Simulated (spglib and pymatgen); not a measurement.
A powder of Sr₂GaSbO₆ is tetragonal.

Simulated powder pattern, Cu Kα, λ = 1.54184 Å (kinematic, ideal powder, no thermal factors, no anomalous dispersion; the 18 strongest lines at most, above 1 %, up to 2θ = 90°):

```
2θ (°)  I/Imax (%)
------  ----------
19.28          7.1
21.93          1.7
22.47          2.7
31.60          100
31.99           53
37.62          3.7
39.13          2.5
44.72           18
45.88           32
49.66          1.5
56.04           21
56.78           42
66.00           20
66.90          8.9
74.17          8.8
75.87          7.3
76.09          9.7
84.09          9.3
```

Task: Index the lines and give the lattice centring and cell parameters.

Result: Centring I, a = 5.595 Å, b = 5.595 Å, c = 8.106 Å, α = 90.00°, β = 90.00°, γ = 90.00°. Lines: 19.28° (101), 21.93° (002), 22.47° (110), 31.60° (112), 31.99° (200), 37.62° (121)+(211), 39.13° (202), 44.72° (004), 45.88° (220), 49.66° (123)+(213), 56.04° (204), 56.78° (312)+(132), 66.00° (224), 66.90° (400), 74.17° (116), 75.87° (332), 76.09° (240)+(420), 84.09° (404). The structure behind the pattern has space group I4/m (No. 87); the lines alone need not fix it.

Structure: Materials Project mp-6304, relaxed with DFT. Analysis: spglib and pymatgen, 0.01 Å.
